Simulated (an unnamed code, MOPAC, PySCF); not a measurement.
Reaction (SMILES): C1CC21CC2 → C1CC12[CH]C2 + H atom (the C-H bond breaks)

Wanted: bond dissociation energy (enthalpy at 298 K), in kcal/mol. Terms: non-relativistic; LANL2DZ all-electron up to Ne; valence correlation only; 6-31G* and kin with 6d, 5d where marked; 6-311+G** with 5d; UHF or UKS for open shells; no spin-orbit coupling; no dispersion term unless named. Ab initio and DFT rows: single points at B3LYP-D3(BJ) geometries (unnamed code), with unscaled harmonic terms from B3LYP/6-31G* (unnamed code) at its own minima. Semi-empirical rows: MOPAC heats of formation at their own minima for 298 K.

```tsv
level	program	bond dissociation energy (enthalpy at 298 K) (kcal/mol)
PM3	MOPAC	91.2
HF/LANL2DZ	unnamed code	84.0
B3LYP/STO-3G	unnamed code	132.3
B3LYP/LANL2DZ	unnamed code	106.5
B3LYP/6-31G**	unnamed code	105.3
PBE0/6-31G*	unnamed code	103.4
PBE0/6-311+G**	unnamed code	102.5
M06-2X/6-31G* (5d)	PySCF	106.7
MP2/STO-3G	unnamed code	119.0
B2PLYP-D3(BJ)/def2-TZVPD	unnamed code + dftd3	104.5
```

No value to compare with is used here. The 9 habitual levels span 84.0 (HF/LANL2DZ) to 132.3 kcal/mol (B3LYP/STO-3G); B2PLYP-D3(BJ)/def2-TZVPD gives 104.5.

The levels are drawn from those run, B3LYP/6-31G* more often than the rest, none by its result; left out are runs that failed, that the program found above a lower state of the same kind, or whose <S^2> lies over 0.5 above the pure value.
